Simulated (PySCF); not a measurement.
Gas-phase reaction: 2 BaCl → BaCl2 + Ba

Computed with PySCF and rigid-rotor harmonic-oscillator thermochemistry at 1 bar. 'Table' is the NASA 1993 thermochemical table (part measured, part estimated). † marks an energy on the PBE0/def2-TZVP geometry and frequencies. Open shells (unrestricted): BaCl (multiplicity 2); the rest are closed-shell singlets. Ba: scalar-relativistic def2 core potential, no spin-orbit coupling. The table's entry may be an old estimate for BaCl, BaCl2 (not checked at source).

M06-2X/def2-TZVP† gives ΔH°(298 K) = -44.6 kJ.

Problem. What does PBE0/def2-QZVP† give, and where does the table lie?

Solution. PBE0/def2-QZVP†: -17.8 kJ. Table: -35.1 kJ.
